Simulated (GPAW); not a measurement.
## Ballistic transport through benzoquinonedithiol between two Al chains, cheap and dear

Aim: T(E), conductance and thermopower of benzoquinonedithiol between two Al chains, and what cheaper settings cost in accuracy.

Calculated with GPAW 26.7.0; GPAW LCAO, PAW setups; Landauer transmission from Green's functions with principal layers (ASE), zero bias.

## 1. The starting structure

The cell holds 24 atoms: 12 Al, 2 S, 2 H, 6 C and 2 O. Cell: a = 11.707 Å, b = 9.000 Å, c = 36.540 Å, α = 90.0°, β = 90.0°, γ = 90.0°. Regions: left lead, 6 atoms (6 Al); channel, 12 atoms (2 S, 2 H, 6 C and 2 O); right lead, 6 atoms (6 Al). Vacuum lies along a and b. The structure is stacked along c, and the current runs across the ab planes.

## 2. GPAW, dzp

Localised orbitals split the wire into layers that couple to their neighbours alone, which is what the Green's function method needs; double zeta with polarisation is the usual level for numbers.

run.py reads:

```python
import json
import numpy as np
from ase import Atoms
from ase.transport.calculators import TransportCalculator
from gpaw import GPAW, FermiDirac
from gpaw.lcao.tools import get_lcao_hamiltonian
from scipy.linalg import eigh

# The junction with lead layers at both ends, along the third cell vector
device = Atoms(
    ['Al', 'Al', 'Al', 'Al', 'Al', 'Al', 'S', 'H', 'C', 'C', 'O', 'C', 'C', 'O', 'C', 'C', 'H', 'S', 'Al', 'Al', 'Al', 'Al', 'Al', 'Al'],
    positions=[
        [5.85341, 4.50000, 1.20000],
        [5.85341, 4.50000, 3.60000],
        [5.85341, 4.50000, 6.00000],
        [5.85341, 4.50000, 8.40000],
        [5.85341, 4.50000, 10.80000],
        [5.85341, 4.50000, 13.20000],
        [4.98374, 4.49999, 15.22081],
        [7.59966, 4.49999, 16.47094],
        [5.50699, 4.49999, 16.87264],
        [6.80135, 4.49999, 17.20466],
        [3.25000, 4.49999, 17.69650],
        [4.45314, 4.49999, 17.92925],
        [7.25368, 4.49999, 18.61091],
        [8.45682, 4.49999, 18.84365],
        [4.90547, 4.49999, 19.33549],
        [6.19983, 4.50000, 19.66751],
        [4.10716, 4.50000, 20.06922],
        [6.72307, 4.50000, 21.31934],
        [5.85341, 4.50000, 23.34016],
        [5.85341, 4.50000, 25.74016],
        [5.85341, 4.50000, 28.14016],
        [5.85341, 4.50000, 30.54016],
        [5.85341, 4.50000, 32.94016],
        [5.85341, 4.50000, 35.34016]],
    cell=[[11.70682, 0.0, 0.0], [0.0, 9.0, 0.0], [0.0, 0.0, 36.54016]],
    pbc=True)

# One principal layer of the lead: the first 4 atoms of the device
lead = Atoms(
    ['Al', 'Al', 'Al', 'Al'],
    positions=[
        [5.85341, 4.50000, 1.20000],
        [5.85341, 4.50000, 3.60000],
        [5.85341, 4.50000, 6.00000],
        [5.85341, 4.50000, 8.40000]],
    cell=[[11.70682, 0.0, 0.0], [0.0, 9.0, 0.0], [0.0, 0.0, 9.6]],
    pbc=True)

settings = dict(mode='lcao', basis='dzp', xc='PBE', h=0.18,
                occupations=FermiDirac(0.1), maxiter=250,
                mixer=dict(beta=0.1, nmaxold=8, weight=100.0),
                convergence=dict(density=0.0001))
energies = np.arange(-3, 3 + 1e-9, 0.075)
eta = 0.0001
n1, n2 = 1, 1
# k and -k transmit alike, so half of the mesh across the current serves
mesh = [(i, j) for i in range(n1) for j in range(n2) if (i, j) <= (-i % n1, -j % n2)]
weights = np.array([1 if (i, j) == (-i % n1, -j % n2) else 2 for i, j in mesh]) / (n1 * n2)

# [... helper functions left out ...]
fermi_lead = ground_state(lead, (1, 1, 12), 'lead.txt')
fermi_device = ground_state(device, (1, 1, 2), 'device.txt')
# [... loop over the mesh left out, but for ...]
        # Shift the lead onto the potential of the device's first layer
        shift = ((H[:, 0, 0] - H0[:, 0, 0]) / S0[0, 0]).real.mean()
# [...]
kT = 8.617333e-5 * 500
bias = [0.1, 0.2, 0.5, 1.0, 1.5, 2.0]
# [... integrals and printing left out ...]
```

The run is started by

```console
$ OMP_NUM_THREADS=1 OPENBLAS_NUM_THREADS=1 python run.py
```

What it wrote:

```text
basis functions: device 296, principal layer 52
Fermi level: lead -3.3704 eV, device -3.3277 eV; lead shifted by -0.0077 eV
largest coupling past the next layer 1.40e-15 eV, largest misfit of the first layer 0.049 eV
  E-E_F (eV)   T (one spin)  [channel counts left out]
    -3.000    1.8184e-01
    -2.925    1.1347e-01
    -2.850    5.7455e-02
    -2.775    2.7420e-02
    -2.700    1.3238e-02
    -2.625    6.5897e-03
    -2.550    3.3736e-03
    -2.475    1.7573e-03
    -2.400    9.1741e-04
    -2.325    4.7046e-04
    -2.250    2.2976e-04
    -2.175    1.0082e-04
    -2.100    3.4383e-05
    -2.025    4.9376e-06
    -1.950    1.8080e-06
    -1.875    3.1999e-05
[...]
2.475    5.5404e-01
     2.550    6.5379e-01
     2.625    7.6580e-01
     2.700    8.7823e-01
     2.775    9.6764e-01
     2.850    1.0038e+00
     2.925    9.6706e-01
     3.000    8.6550e-01
conductance at 500 K: 0.098163 G0 a cell; thermopower -128.5 uV/K
current from the zero-bias T(E) at 0.1 V: 0.78885 uA
current from the zero-bias T(E) at 0.2 V: 1.7497 uA
current from the zero-bias T(E) at 0.5 V: 7.2896 uA
current from the zero-bias T(E) at 1.0 V: 20.383 uA
current from the zero-bias T(E) at 1.5 V: 26.029 uA
current from the zero-bias T(E) at 2.0 V: 29.167 uA
```

The job ended after 92 s (1 thread of Arm Neoverse V2, shared host; peak memory 2 GiB).

Numbers from this step:

```
conductance                                    : 0.09816 G₀
thermopower                                    : -128.5 μV/K
largest coupling past the next principal layer : 1.40e-15 eV
largest misfit of the first principal layer    : 0.04917 eV
shift that aligns the lead                     : -0.007652 eV
basis functions of the junction                : 296
basis functions of a principal layer           : 52
transmission at the Fermi level (one spin)     : 0.07291
```

One spin. Transmission, zone mean against energy, zero at the Fermi level:

```
energy (eV)  transmission, zone mean
      -3.00                    0.182
      -2.77                   0.0274
      -2.55                  0.00337
      -2.40                   9.2e-4
      -2.17                   1.0e-4
      -1.95                   1.8e-6
      -1.73                  0.00160
      -1.57                  0.00636
      -1.35                   1.6e-6
      -1.12                        0
      -0.90                        0
      -0.75                        0
      -0.53                        0
      -0.30                  0.00451
      -0.07                   0.0320
       0.00                   0.0729
       0.07                    0.157
       0.30                    0.987
       0.53                    0.346
       0.75                    0.301
       0.90                    0.131
       1.12                    0.115
       1.35                    0.117
       1.57                    0.134
       1.73                    0.154
       1.95                    0.206
       2.17                    0.299
       2.40                    0.470
       2.55                    0.654
       2.77                    0.968
       2.85                     1.00
       3.00                    0.865
```

Not self-consistent under bias; the bias window is split evenly. Table of current through one cell, from the zero-bias transmission by bias:

```
bias (V)  current through one cell, from the zero-bias transmission (μA)
   0.100                                                           0.789
   0.200                                                            1.75
   0.500                                                            7.29
   1.000                                                            20.4
   1.500                                                            26.0
   2.000                                                            29.2
```

Table of transmission of the three most open eigenchannels by energy, zero at the Fermi level:

```
energy (eV)  channel 1  channel 2  channel 3
    -3.0000      0.182          0          0
    -2.7750     0.0274          0          0
    -2.4750    0.00176          0          0
    -2.2500     2.3e-4          0          0
    -2.0250     4.9e-6          0          0
    -1.7250    0.00160          0          0
    -1.5000     6.7e-4          0          0
    -1.2750          0          0          0
    -0.9750          0          0          0
    -0.7500          0          0          0
    -0.5250          0          0          0
    -0.2250    0.00513    0.00189          0
     0.0000     0.0683    0.00466          0
     0.2250      0.652    0.00188          0
     0.5250      0.345     6.2e-4    4.3e-12
     0.7500      0.161      0.140    8.4e-11
     0.9750      0.121    0.00211     1.0e-4
     1.2750      0.114    0.00110     1.9e-4
     1.5000      0.126     7.3e-4     1.1e-4
     1.7250      0.153     6.4e-4     4.7e-6
     2.0250      0.230     6.9e-4     1.8e-4
     2.2500      0.343     7.6e-4     7.2e-4
     2.4750      0.552    0.00165     8.5e-4
     2.7750      0.963    0.00355    0.00101
     3.0000      0.859    0.00545    0.00116
```

Couplings past the next layer reach 1.4e-15 eV, small enough to drop; the matrix elements of the cell's first layer differ from the bulk lead's by up to 0.049 eV. That layer keeps its own values in the calculation, and only beyond it is the lead taken as perfect. The Fermi levels of lead and junction count from different zeros of potential, one for each periodic cell; with both set to zero, the small remaining shift is what aligns them. By hand: G = 0.09816 × 77.48 μS = 7.61 μS, a resistance of 131 kΩ; at 0.1 V a linear junction would pass 0.761 μA, and the integral over the bias window gives 0.789 μA. Mott's formula, S = -(π²/3)(k_B²T/e) d ln T/dE, has the prefactor 12.2 μV/K·eV at 500 K; T = 0.03204 at -0.075 eV and 0.1568 at 0.075 eV give a slope of 10.6 per eV and S = -129 μV/K, beside -129 μV/K from the thermal integral, which interpolates the same grid.

## 3. GPAW, szp: basis = "szp(dzp)"

One radial function a shell plus polarisation makes the matrices smaller; the question is what that costs.

Edit run.py of step 2 so:

```diff
@@ -50,3 +50,3 @@
 
-settings = dict(mode='lcao', basis='dzp', xc='PBE', h=0.18,
+settings = dict(mode='lcao', basis='szp(dzp)', xc='PBE', h=0.18,
                 occupations=FermiDirac(0.1), maxiter=250,
```

What it wrote:

```text
basis functions: device 206, principal layer 36
Fermi level: lead -3.8527 eV, device -3.8868 eV; lead shifted by -0.0121 eV
largest coupling past the next layer 1.99e-15 eV, largest misfit of the first layer 0.054 eV
  E-E_F (eV)   T (one spin)  [channel counts left out]
    -3.000    2.4560e-01
    -2.925    2.1356e-01
    -2.850    1.3364e-01
    -2.775    6.9853e-02
    -2.700    3.4756e-02
    -2.625    1.7567e-02
    -2.550    9.2031e-03
    -2.475    5.0013e-03
    -2.400    2.8024e-03
    -2.325    1.6061e-03
    -2.250    9.3321e-04
    -2.175    5.4433e-04
    -2.100    3.1486e-04
    -2.025    1.7743e-04
    -1.950    9.4443e-05
    -1.875    4.4359e-05
[...]
2.475    9.6451e-01
     2.550    1.0004e+00
     2.625    9.6739e-01
     2.700    8.7190e-01
     2.775    7.4135e-01
     2.850    6.0499e-01
     2.925    4.8094e-01
     3.000    3.7559e-01
conductance at 500 K: 0.152 G0 a cell; thermopower -122.9 uV/K
current from the zero-bias T(E) at 0.1 V: 1.2166 uA
current from the zero-bias T(E) at 0.2 V: 2.6627 uA
current from the zero-bias T(E) at 0.5 V: 9.8415 uA
current from the zero-bias T(E) at 1.0 V: 22.124 uA
current from the zero-bias T(E) at 1.5 V: 26.945 uA
current from the zero-bias T(E) at 2.0 V: 29.752 uA
```

Run time: 80 s. Hardware: 1 thread; peak memory 2 GiB.

This step gave:

- conductance: 0.1520 G₀
- largest coupling past the next principal layer: 1.99e-15 eV
- largest misfit of the first principal layer: 0.05352 eV
- shift that aligns the lead: -0.01208 eV
- basis functions of the junction: 206
- basis functions of a principal layer: 36
- transmission at the Fermi level (one spin): 0.1155

One spin. The transmission, zone mean by energy, zero at the Fermi level:

```
energy (eV)  transmission, zone mean
      -3.00                    0.246
      -2.85                    0.134
      -2.70                   0.0348
      -2.55                  0.00920
      -2.33                  0.00161
      -2.17                   5.4e-4
      -2.02                   1.8e-4
      -1.88                   4.4e-5
      -1.73                   7.5e-7
      -1.57                   5.0e-4
      -1.35                        0
      -1.20                        0
      -1.05                        0
      -0.90                        0
      -0.75                        0
      -0.60                        0
      -0.38                   1.9e-4
      -0.23                  0.00761
      -0.07                   0.0482
       0.00                    0.116
       0.07                    0.252
       0.23                    0.882
       0.30                    0.962
       0.38                    0.671
       0.60                    0.261
       0.75                    0.160
       0.90                    0.137
       1.05                    0.130
       1.20                    0.134
       1.35                    0.146
       1.57                    0.184
       1.73                    0.229
       1.88                    0.298
       2.02                    0.403
       2.17                    0.558
       2.33                    0.768
       2.55                     1.00
       2.70                    0.872
       2.85                    0.605
       3.00                    0.376
```

Not self-consistent under bias; the bias window is split evenly. Current through one cell, from the zero-bias transmission against bias:

```
bias (V)  current through one cell, from the zero-bias transmission (μA)
   0.100                                                            1.22
   0.200                                                            2.66
   0.500                                                            9.84
   1.000                                                            22.1
   1.500                                                            26.9
   2.000                                                            29.8
```

Table of transmission of the three most open eigenchannels by energy, zero at the Fermi level:

```
energy (eV)  channel 1  channel 2  channel 3
      -3.00      0.246          0          0
      -2.85      0.134          0          0
      -2.70     0.0348          0          0
      -2.55    0.00920          0          0
      -2.33    0.00161          0          0
      -2.17     5.4e-4          0          0
      -2.02     1.8e-4          0          0
      -1.88     4.4e-5          0          0
      -1.73     7.5e-7          0          0
      -1.57     5.0e-4          0          0
      -1.35          0          0          0
      -1.20          0          0          0
      -1.05          0          0          0
      -0.90          0          0          0
      -0.75          0          0          0
      -0.60          0          0          0
      -0.38     1.8e-4     6.2e-6          0
      -0.23    0.00472    0.00288          0
      -0.07     0.0453    0.00287          0
       0.00      0.113    0.00242          0
       0.07      0.251    0.00180          0
       0.23      0.881     8.1e-4          0
       0.38      0.671     2.8e-4          0
       0.60      0.224     0.0377    6.6e-11
       0.75      0.159     9.8e-4     4.9e-6
       0.90      0.136     8.6e-4     5.2e-5
       1.05      0.130     5.9e-4     7.1e-5
       1.20      0.133     4.1e-4     6.9e-5
       1.35      0.145     3.3e-4     4.0e-5
       1.57      0.184     3.3e-4     9.1e-9
       1.73      0.229     3.5e-4     2.6e-5
       1.88      0.297     3.9e-4     1.1e-4
       2.02      0.402     4.3e-4     2.7e-4
       2.17      0.557     5.0e-4     4.8e-4
       2.33      0.767     7.9e-4     5.3e-4
       2.55      0.999    0.00133     6.1e-4
       2.70      0.869    0.00175     6.8e-4
       2.85      0.602    0.00222     7.5e-4
       3.00      0.372    0.00272     8.3e-4
```

The conductance, 0.152 G₀, lies 55 % above that of the dzp run.

## 4. Minimal basis

One function for each valence shell of the setup, as for a first survey of a large system.

Edit run.py of step 3 so:

```diff
@@ -50,3 +50,3 @@
 
-settings = dict(mode='lcao', basis='szp(dzp)', xc='PBE', h=0.18,
+settings = dict(mode='lcao', basis='sz(dzp)', xc='PBE', h=0.18,
                 occupations=FermiDirac(0.1), maxiter=250,
```

What it wrote:

```text
basis functions: device 90, principal layer 16
Fermi level: lead -4.1131 eV, device -4.1578 eV; lead shifted by -0.0068 eV
largest coupling past the next layer 9.31e-16 eV, largest misfit of the first layer 0.059 eV
  E-E_F (eV)   T (one spin)  [channel counts left out]
    -3.000    1.9328e-01
    -2.925    2.7635e-01
    -2.850    1.8301e-01
[...]
2.925    9.3830e-01
     3.000    7.4957e-01
conductance at 500 K: 0.17317 G0 a cell; thermopower -105.3 uV/K
current from the zero-bias T(E) at 0.1 V: 1.3735 uA
current from the zero-bias T(E) at 0.2 V: 2.9359 uA
current from the zero-bias T(E) at 0.5 V: 10.149 uA
current from the zero-bias T(E) at 1.0 V: 24.6 uA
current from the zero-bias T(E) at 1.5 V: 30.47 uA
current from the zero-bias T(E) at 2.0 V: 33.508 uA
```

Wall time 55 s (1 thread); peak memory 1.8 GiB.

Numbers from this step:

| Item | Value |
| --- | --- |
| conductance | 0.1732 G₀ |
| thermopower | -105.3 μV/K |
| largest coupling past the next principal layer | 9.31e-16 eV |
| largest misfit of the first principal layer | 0.05937 eV |
| shift that aligns the lead | -0.006758 eV |
| basis functions of the junction | 90 |
| basis functions of a principal layer | 16 |
| transmission at the Fermi level (one spin) | 0.1440 |

One spin. Table of transmission, zone mean by energy, zero at the Fermi level:

```
energy (eV)  transmission, zone mean
      -3.00                    0.193
      -2.92                    0.276
      -2.77                   0.0747
      -2.55                  0.00479
      -2.40                  0.00110
      -2.17                   1.5e-4
      -1.95                   1.8e-5
      -1.73                        0
      -1.57                        0
      -1.35                        0
      -1.12                        0
      -0.90                        0
      -0.75                        0
      -0.53                        0
      -0.30                  0.00486
      -0.07                   0.0687
       0.00                    0.144
       0.07                    0.275
       0.30                    0.997
       0.53                    0.380
       0.75                    0.182
       0.90                    0.146
       1.12                    0.128
       1.35                    0.130
       1.57                    0.145
       1.73                    0.164
       1.95                    0.208
       2.17                    0.282
       2.40                    0.415
       2.55                    0.571
       2.77                    0.933
       2.85                    0.999
       3.00                    0.750
```

The conductance, 0.173 G₀, lies 76 % above that of the dzp run.

## 5. LDA in the dzp basis: xc = "LDA"

Back in the dzp basis, the functional changes from PBE to LDA, to set the spread between functionals beside that between bases.

Edit run.py of step 4 so:

```diff
@@ -50,3 +50,3 @@
 
-settings = dict(mode='lcao', basis='sz(dzp)', xc='PBE', h=0.18,
+settings = dict(mode='lcao', basis='dzp', xc='LDA', h=0.18,
                 occupations=FermiDirac(0.1), maxiter=250,
```

What it wrote:

```text
basis functions: device 296, principal layer 52
Fermi level: lead -3.5004 eV, device -3.4822 eV; lead shifted by -0.0087 eV
largest coupling past the next layer 1.29e-15 eV, largest misfit of the first layer 0.049 eV
  E-E_F (eV)   T (one spin)  [channel counts left out]
    -3.000    2.1571e-01
    -2.925    1.5181e-01
    -2.850    8.2031e-02
[...]
2.925    9.3156e-01
     3.000    8.1374e-01
conductance at 500 K: 0.12082 G0 a cell; thermopower -127.2 uV/K
current from the zero-bias T(E) at 0.1 V: 0.97008 uA
current from the zero-bias T(E) at 0.2 V: 2.1439 uA
current from the zero-bias T(E) at 0.5 V: 8.5069 uA
current from the zero-bias T(E) at 1.0 V: 21.454 uA
current from the zero-bias T(E) at 1.5 V: 27.194 uA
current from the zero-bias T(E) at 2.0 V: 30.182 uA
```

Wall time 79 s (1 thread); peak memory 2 GiB.

Numbers from this step:

- conductance: 0.1208 G₀
- thermopower: -127.2 μV/K
- largest coupling past the next principal layer: 1.29e-15 eV
- largest misfit of the first principal layer: 0.04925 eV
- shift that aligns the lead: -0.008655 eV
- basis functions of the junction: 296
- basis functions of a principal layer: 52
- transmission at the Fermi level (one spin): 0.08973

The conductance, 0.121 G₀, lies 23 % above that of the dzp run.

## 6. All levels side by side

Times are for 1 thread of Arm Neoverse V2, shared host. The series side by side:

```
no.      run  conductance (G₀)  time  memory (GiB)
  1      dzp           0.09816  92 s           2.0
  2      szp            0.1520  80 s           2.0
  3       sz            0.1732  55 s           1.8
  4  dzp LDA            0.1208  79 s           2.0
```

[end of part 1 of 2]

[Logs are printed without paths, hosts, clocks, repeated set-up lines and the standing remarks that a program may print on its own settings, such as how far it seeks lower states.]

[Hosts, paths, dates, database ids (printed as entryN), source tags and the programs' standing remarks are cut or masked in the printed files.]
